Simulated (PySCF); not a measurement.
Computed with PBE-D3(BJ)/def2-TZVP // B3LYP-D3(BJ)/def2-TZVP in PySCF 2.14.0. Gas-phase values, no solvent. 

Reference species (SMILES): `C(F)(F)F` (neutral, multiplicity 1).

```
Item           Result
-------------  ------
dipole moment  1.47 D
```

Changed species: `FC(I)(F)F` (whole molecule; the reference has whole molecule).

Question: Predict the effect on the dipole moment.

Answer: the dipole moment falls by 0.87 D, to 0.60 D.
